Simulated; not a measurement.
An input for the program (InP (F-43m)):

```yaml
crystal:
  lattice:
    - [0.0, 2.93435, 2.93435]
    - [2.93435, 0.0, 2.93435]
    - [2.93435, 2.93435, 0.0]
  atoms:
    - { symbol: In, position: [0.0, 0.0, 0.0] }
    - { symbol: P, position: [0.25, 0.25, 0.25] }
kpoints:
  mp_grid: { grid: [6, 6, 6] }
hamiltonian:
  xc: pbe
  pseudopotentials: { kind: paw, paw: { folder: soft_1 } }
scf:
  occupations: { method: fixed }
gw:
  n_empty_bands: 150
  ecut_chi: 150
  qp_bands: [v1, c1]
  screening: { model: contour_deformation }
  bse:
    transition_bands: [v3, c2]
    qp_source: gw
    spin: both
    broadening: 0.15
    e_max: 5
    de: 0.05
    n_excitons: 12
```

```sh
dft run input.yaml --threads 3 --pin off --max-ram 92160MiB --backend cuda --events-out ev --progress --plain --runs-dir out --devices 1 --max-vram 13GiB
```

Q: Estimate wall time and host memory on 1 × NVIDIA H100 80GB HBM3 (shared by 6 runs) with 3 threads of AMD EPYC 7R13 (Zen 3), shared host.

It took 30 s; on shared hardware allow 15 s to 59 s. Peak host memory was 1.3 GiB. The sizes that set the cost: 965 plane waves a state, 16 irreducible k points, 159 bands summed, 181 plane waves in the screening, 1338 rows in the electron-hole matrix and 6 SCF cycles.

The kernel grows as the square of the matrix size, and full diagonalisation as its cube.

[Paths, hosts, dates, memory and timing lines, banners, echoed tables and standing remarks are left out of the program output.]

[Logs are printed without paths, hosts, clocks, repeated set-up lines and the standing remarks that a program may print on its own settings, such as how far it seeks lower states.]

[Runs of the session that timed out or met a known fault of the program may be left out.]

[Cells called generated may have been cut or substituted from an entry of the Crystallography Open Database or the Materials Project.]

[Hosts, paths, dates, database ids (printed as entryN), source tags and the programs' standing remarks are cut or masked in the printed files.]
